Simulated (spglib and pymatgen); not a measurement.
```cif
data_Hg4Nb4O14
_chemical_formula_sum 'Nb4 Hg4 O14'
_space_group_name_H-M_alt 'P 1'
_space_group_IT_number 1
_cell_length_a 7.46816
_cell_length_b 7.46816
_cell_length_c 7.46816
_cell_angle_alpha 60.000
_cell_angle_beta 60.000
_cell_angle_gamma 60.000
loop_
_space_group_symop_operation_xyz
  'x, y, z'
loop_
_atom_site_label
_atom_site_type_symbol
_atom_site_fract_x
_atom_site_fract_y
_atom_site_fract_z
_atom_site_occupancy
Nb1 Nb 0.62500 0.62500 0.12500 1
Nb2 Nb 0.62500 0.12500 0.62500 1
Nb3 Nb 0.62500 0.62500 0.62500 1
Nb4 Nb 0.12500 0.62500 0.62500 1
Hg1 Hg 0.12500 0.12500 0.62500 1
Hg2 Hg 0.12500 0.62500 0.12500 1
Hg3 Hg 0.12500 0.12500 0.12500 1
Hg4 Hg 0.62500 0.12500 0.12500 1
O1 O 0.25000 0.25000 0.25000 1
O2 O 0.00000 0.00000 0.00000 1
O3 O 0.55900 0.94100 0.55900 1
O4 O 0.30900 0.69100 0.69100 1
O5 O 0.94100 0.55900 0.94100 1
O6 O 0.69100 0.30900 0.30900 1
O7 O 0.55900 0.55900 0.94100 1
O8 O 0.69100 0.30900 0.69100 1
O9 O 0.94100 0.94100 0.55900 1
O10 O 0.30900 0.69100 0.30900 1
O11 O 0.94100 0.55900 0.55900 1
O12 O 0.69100 0.69100 0.30900 1
O13 O 0.55900 0.94100 0.94100 1
O14 O 0.30900 0.30900 0.69100 1
```

**Question.** What is the symmetry of this crystal? Give space group, standard cell and sites.

**Answer.** Cubic, point group m-3m, Pearson symbol cF88; the primitive cell holds 22 atoms. Sites, in one of the equivalent choices of origin:

Space group Fd-3m, origin choice 1 (No. 227); a = b = c = 10.562 Å, α = β = γ = 90.00°

```tsv
atom	site	symmetry	x	y	z
Nb	16c	.-3m	0.1250	0.1250	0.1250
Hg	16d	.-3m	0.6250	0.6250	0.6250
O	8b	-43m	0.5000	0.5000	0.5000
O	48f	2.mm	0.0000	0.0000	0.1910
```

The structure is the DFT-relaxed one (GGA, GGA+U or r2SCAN) of Materials Project entry mp-13803. (spglib and pymatgen; tolerance 0.01 Å.)
